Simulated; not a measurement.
This concerns the formation energy of LaN (CsCl type, Pm-3m) from the elements. Reaction: La (P6₃/mmc) + 1/2 N2 (gas) → LaN (CsCl type). Negative: the products are lower in energy. The value is per atom of the solid.

LaN (CsCl type, Pm-3m), 2 atoms in the cell; this is a structure built by hand that this text hasn't matched to a measured one; metallic (partly filled levels) with PBE, k-point mesh 10×10×10 on the run's own vectors.
```
CELL_PARAMETERS angstrom
      3.17178     0.00000     0.00000
      0.00000     3.17178     0.00000
      0.00000     0.00000     3.17178
ATOMIC_POSITIONS crystal
  La 0.00000 0.00000 0.00000
  N  0.50000 0.50000 0.50000
```

La (P6₃/mmc), 4 atoms in the cell, k-point mesh 18×18×6 on the run's own vectors. Conventional cell: a = b = 3.769 Å, c = 12.113 Å, α = β = 90.00°, γ = 120.00°.

An isolated N2 molecule (singlet) in a box of 11 × 11 × 13 Å.

All numbers come from an electronic-structure code, plane waves with PAW, the program's default PAW set, cutoff 420 eV. The structures are at rest with PBE. Neutral cells; Fermi-Dirac smearing of at most 0.10 eV in the solids, energies taken to zero width. A dispersion term (D3(BJ), or D4 for r2SCAN) was computed beside these levels and is taken off wherever the name lacks it. Nuclei at rest; no vibrational terms. Spin-orbit coupling is left out.

Task: Give the value at the level PBE.

Result: -0.69 eV/atom, for La (P6₃/mmc) + 1/2 N2 (gas) → LaN (CsCl type).
